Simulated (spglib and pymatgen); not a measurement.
# Cr$_{2}$HgO$_{7}$ structure problem

Space group P3₂ (No. 145); a = b = 7.168 Å, c = 9.557 Å, α = β = 90.00°, γ = 120.00°

```
atom  site  symmetry       x       y       z
----  ----  --------  ------  ------  ------
Cr      3a         1  0.0892  0.4053  0.9913
Cr      3a         1  0.4315  0.0775  0.9989
Hg      3a         1  0.2540  0.0290  0.6640
O       3a         1  0.3937  0.4626  0.3053
O       3a         1  0.2468  0.0313  0.4490
O       3a         1  0.7041  0.3806  0.3245
O       3a         1  0.3116  0.0281  0.1644
O       3a         1  0.0623  0.6105  0.0179
O       3a         1  0.2404  0.0302  0.8787
O       3a         1  0.1444  0.6597  0.3210
```

Primitive lattice vectors (Å):
```
 7.1676   0.0000   0.0000
-3.5838   6.2073   0.0000
 0.0000   0.0000   9.5568
```

Question: Compute the reciprocal basis b1, b2, b3 (a_i·b_j = 2π δ_ij).

Answer: rows in 1/Å:
```
0.8766  0.5061  0.0000
0.0000  1.0122  0.0000
0.0000  0.0000  0.6575
```

Zone volume 0.5834 Å⁻³.

Question: How many irreducible k-points remain of a Γ-centred 12×12×6 mesh, with time reversal?

Answer: 152 of 864.

Structure: Materials Project mp-559125, relaxed with DFT. Worked out with spglib and pymatgen to 0.01 Å.
